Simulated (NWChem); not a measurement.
Molecule: CH$_{4}$N$_{2}$O$_{2}$Si; SMILES C(=O)=N[Si@@H](O)N

```xyz
10

N     -1.2701    -1.8012     0.3665
Si     0.0110    -0.9115    -0.3749
O      1.4780    -1.3202     0.3150
N     -0.0607     0.8034    -0.1422
C     -0.0399     2.0015     0.0123
O     -0.0383     3.1750     0.1648
H     -1.4912    -1.6602     1.3559
H     -2.1208    -1.9789    -0.1729
H     -0.0896    -1.1806    -1.8428
H      1.5848    -2.2816     0.4263
```
Atoms are numbered in this order, from 1.

Results from NWChem. Pople sets run with spherical d functions. Medium grid unless said otherwise, to which SCAN and Minnesota functionals are sensitive. Coordinates come from a PBE-D3(BJ)/def2-SVP optimisation. Hybrids' shares of exact exchange are those that their runs print; pure functionals count as 0. The functionals differ in more than this share.

```csv
row,share of exact exchange,highest occupied level (eV)
PBE/6-31G*,0.00,-6.21
OLYP/6-31G*,0.00,-6.08
B3LYP/6-31G*,0.20,withheld
r2SCAN0/6-31G*,0.25,-8.02
M06/6-31G*,0.27,-7.87
MPW1K/6-31G*,0.43,-8.91
```

Fit a straight line of the last column on the one before it, predict the withheld value, and compare with the run.


1. Means of the 5 shown rows: x = 0.190, y = -7.418. Slope Σ(x − x̄)(y − ȳ)/Σ(x − x̄)² = -0.9141/0.1398 = -6.539; intercept -6.176.
2. The shown rows scatter about the line by 0.114 (root mean square); the largest residual is -0.21, at r2SCAN0/6-31G*.
3. At x = 0.20 (B3LYP/6-31G*; inside the shown range) the line gives -7.48.
4. The run gives -7.43, +0.05 from the line, 0.4 times the scatter.
